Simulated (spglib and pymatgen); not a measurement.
## DyGaCo in Pnma

Space group Pnma (No. 62); a = 7.0193 Å, b = 4.3958 Å, c = 6.7316 Å, α = β = γ = 90.00°

```tsv
atom	site	symmetry	x	y	z
Dy	4c	.m.	0.0261	0.2500	0.3050
Ga	4c	.m.	0.1937	0.2500	0.8901
Co	4c	.m.	0.1496	0.7500	0.0625
```

**Question.** Describe the stacking of atomic layers parallel to (110) and the surface mesh of an ideal cut.

**Answer.** Surface mesh 6.732 Å × 8.282 Å, angle 90.0°, area 55.75 Å². The stacking repeats (up to a lateral shift) every 3.726 Å. Layers (atoms within 0.1 Å grouped), per mesh:

```csv
layer,height (Å),atoms,gap to next (Å)
1,0.00,Dy,0.19
2,0.19,Dy,0.46
3,0.65,Co,0.16
4,0.82,Ga,0.42
5,1.24,Ga,0.16
6,1.40,Co,0.46
7,1.86,Dy,0.19
8,2.06,Dy,0.46
9,2.52,Co,0.16
10,2.68,Ga,0.42
11,3.10,Ga,0.16
12,3.27,Co,0.46
```

Coordinates from mp-605252 of the Materials Project (computed, not measured). By spglib and pymatgen, symprec 0.01 Å.
